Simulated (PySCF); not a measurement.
Gas-phase reaction: Sb + 3 HI = SbI3 + 3 H

Method: PySCF energies (xtb for GFN2) plus ideal-gas RRHO corrections (1 bar). † marks an energy on the PBE0/def2-TZVP geometry and frequencies; other levels use their own. MP2 and CCSD(T) freeze the core. Open shells (unrestricted): Sb (multiplicity 4), H (multiplicity 2); the rest are closed-shell singlets. GFN2 has no spin-polarisation term. I, Sb: scalar-relativistic def2 core potential, no spin-orbit coupling. MP2 isn't extrapolated to the basis-set limit; its ΔH°(298 K) is 302.9 kJ in def2-SVP and 269.6 kJ in def2-TZVPP. CCSD(T) isn't extrapolated to the basis-set limit; its ΔH°(298 K) is 362.3 kJ in def2-SVP and 333.0 kJ in def2-TZVPP. The harmonic model lacks anharmonicity and excited electronic states, which grow with temperature; levels with a mode under 35 cm⁻¹ are left out. Soft modes under 120 cm⁻¹ make the harmonic entropy rough for SbI3.

```json
[
 {"level": "CCSD(T)/def2-SVP†", "ΔE electronic, kJ": "393", "ΔH°(298 K), kJ": "362", "ΔS°(298 K), J/K": "-55", "ΔG°(1400 K), kJ": "404"},
 {"level": "GFN2-xTB", "ΔE electronic, kJ": "331", "ΔH°(298 K), kJ": "300", "ΔS°(298 K), J/K": "-55", "ΔG°(1400 K), kJ": "342"},
 {"level": "HF/def2-TZVP†", "ΔE electronic, kJ": "342", "ΔH°(298 K), kJ": "312", "ΔS°(298 K), J/K": "-55", "ΔG°(1400 K), kJ": "354"},
 {"level": "M06-2X/def2-TZVP†", "ΔE electronic, kJ": "349", "ΔH°(298 K), kJ": "318", "ΔS°(298 K), J/K": "-55", "ΔG°(1400 K), kJ": "360"},
 {"level": "MP2/def2-SVP†", "ΔE electronic, kJ": "333", "ΔH°(298 K), kJ": "303", "ΔS°(298 K), J/K": "-55", "ΔG°(1400 K), kJ": "345"},
 {"level": "PBE/def2-TZVP†", "ΔE electronic, kJ": "262", "ΔH°(298 K), kJ": "232", "ΔS°(298 K), J/K": "-55", "ΔG°(1400 K), kJ": "274"},
 {"level": "PBE0/def2-SVP†", "ΔE electronic, kJ": "300", "ΔH°(298 K), kJ": "269", "ΔS°(298 K), J/K": "-55", "ΔG°(1400 K), kJ": "311"},
 {"level": "r2SCAN/def2-TZVP†", "ΔE electronic, kJ": "290", "ΔH°(298 K), kJ": "260", "ΔS°(298 K), J/K": "-55", "ΔG°(1400 K), kJ": "302"},
 {"level": "LDA/def2-TZVP†", "ΔE electronic, kJ": "257", "ΔH°(298 K), kJ": "227", "ΔS°(298 K), J/K": "-55", "ΔG°(1400 K), kJ": "269"}
]
```
ΔH° is lowest at LDA/def2-TZVP† and highest at CCSD(T)/def2-SVP†. No reference value is set beside these.
